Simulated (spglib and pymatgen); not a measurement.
Simulated powder pattern, Cu Kα1, λ = 1.54056 Å (kinematic, ideal powder, no thermal factors, no anomalous dispersion; the 14 strongest lines at most, above 1 %, up to 2θ = 90°):

```json
[
 {"2θ (°)": "21.08", "I/Imax (%)": "100"},
 {"2θ (°)": "21.52", "I/Imax (%)": "39"},
 {"2θ (°)": "22.24", "I/Imax (%)": "14"},
 {"2θ (°)": "25.07", "I/Imax (%)": "13"},
 {"2θ (°)": "26.45", "I/Imax (%)": "12"},
 {"2θ (°)": "27.97", "I/Imax (%)": "29"},
 {"2θ (°)": "29.00", "I/Imax (%)": "10"},
 {"2θ (°)": "30.67", "I/Imax (%)": "15"},
 {"2θ (°)": "32.48", "I/Imax (%)": "11"},
 {"2θ (°)": "42.71", "I/Imax (%)": "14"},
 {"2θ (°)": "42.91", "I/Imax (%)": "12"},
 {"2θ (°)": "46.37", "I/Imax (%)": "14"},
 {"2θ (°)": "46.67", "I/Imax (%)": "10"},
 {"2θ (°)": "49.20", "I/Imax (%)": "12"}
]
```

Q: Pick the candidate that matches the pattern.
A) CeZr2F11, Ibam (No. 72), a = 7.9092 Å, b = 10.2187 Å, c = 11.1781 Å, α = β = γ = 90.00°
B) LuHfF7, P2₁ (No. 4), a = 5.8754 Å, b = 5.5781 Å, c = 8.0311 Å, α = γ = 90.00°, β = 102.89°
C) K2HfF6, P-62m (No. 189), a = b = 6.5204 Å, c = 3.5002 Å, α = β = 90.00°, γ = 120.00°
D) CeHfF7, P2₁ (No. 4), a = 6.2351 Å, b = 5.8254 Å, c = 8.4399 Å, α = γ = 90.00°, β = 102.12°

A: D, CeHfF7, P2₁ (No. 4), a = 6.2351 Å, b = 5.8254 Å, c = 8.4399 Å, α = γ = 90.00°, β = 102.12°

Other candidates: LuHfF7, DFT-relaxed, Materials Project mp-1210837; CeZr2F11, DFT-relaxed, Materials Project mp-1213767; K2HfF6, DFT-relaxed, Materials Project mp-8415.

Structure: Materials Project mp-1213837, relaxed with DFT. Analysis: spglib and pymatgen, 0.01 Å.
